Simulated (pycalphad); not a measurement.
Computed with pycalphad from the COST 507 light-alloy database (1999), at 1 atm. These are 1990s assessments: newer ones move some temperatures and phases. Diffusion is slow at the low end, where real alloys seldom reach equilibrium.

Molar enthalpy of Al-9.909Mn-1.945Fe (wt.%) in equilibrium (SER reference):

```
T (K)  H (kJ/mol)          phases
-----  ----------  --------------
1850        54.63          liquid
1750        51.36          liquid
1650        48.09          liquid
1550        44.82          liquid
1450        41.55          liquid
1350        38.30          liquid
1250        35.06          liquid
1150        31.83          liquid
1100        30.22          liquid
1050        26.40  liquid + AL4MN
950         17.95  liquid + AL6MN
900          9.34     fcc + AL6MN
850          7.64     fcc + AL6MN
750          4.46     fcc + AL6MN
650          1.49     fcc + AL6MN
550         -1.35     fcc + AL6MN
```

Cooling from 1100 K to 900 K, across the freezing range, releases 20.9 kJ/mol, or 727 J/g. The slope is 32 J/(mol K) in the liquid and 34 J/(mol K) just below the solidus, where it includes any heat of precipitation. Liquidus 1097 K, solidus 931 K. Changes were sought between steps of 50 K, so a narrower field can be missed.

Database names, with the compositions (at.%) that they take in these runs: AL4MN: Al 80 Mn 18 Fe 2; AL6MN: Al 86 Mn 12 Fe 2.
